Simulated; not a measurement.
System: sum formula ZrOBr (charge 0, doublet). The spin state was set by rule; other spins were not relaxed. 
Structure (B3LYP-D3(BJ)/def2-TZVP minimum search):
```xyz
3

Zr     0.9179    -0.4032     0.1913
O      1.7141    -0.1749    -1.3322
Br    -1.4408     0.5007     0.0859
```
Charge 0, spin multiplicity 2.

Total electronic energies in hartree. Cores are frozen in the correlated levels unless marked. UHF or UKS for open shells. No spin-orbit coupling. The frozen core is the preceding noble-gas configuration, with the filled d and f shells of earlier blocks. Past Kr the def2 sets carry scalar-relativistic core potentials. STO-3G rows are all-electron and non-relativistic. CBS(X,Y): correlation extrapolated as X^-3; Hartree-Fock from the larger set. The bracket is a focal-point correction in the basis named.

| level | program | energy (Eh) |
|---|---|---|
| HF/def2-QZVPP | unnamed code | -2693.98674 |
| revPBE-D4/def2-TZVPD | unnamed code + dftd4 | -2696.36195 |
| r2SCAN-D3(BJ)/def2-TZVPD | unnamed code + dftd3 | -2696.52890 |
| PBE0/def2-SVP | unnamed code | -2695.74446 |
| HSE06-D3(BJ)/def2-TZVPD | unnamed code + dftd3 | -2696.16274 |
| HSE06/def2-TZVPD | unnamed code | -2696.16051 |
| B2GP-PLYP-D4/def2-TZVPD | unnamed code + dftd4 | -2695.73900 |
| B2GP-PLYP/def2-TZVPD | unnamed code | -2695.73780 |
| MP2/STO-3G | unnamed code | -6121.99803 |
| MP2/def2-SVP | unnamed code | -2693.91723 |
| SCS-MP2/def2-TZVPPD | unnamed code | -2694.42821 |
| CCSD/def2-TZVPP | unnamed code | -2694.43863 |
| CCSD(T)/def2-SVP | unnamed code | -2693.92929 |
| CCSD(T)/def2-SVPD | unnamed code | -2693.95589 |
| RI-MP2/CBS(def2-TZVPPD,def2-QZVPPD)+[CCSD(T)-MP2]/def2-TZVPPD | unnamed code | -2694.5938 |

Totals of different functionals don't rank their quality; only differences between species are comparable.
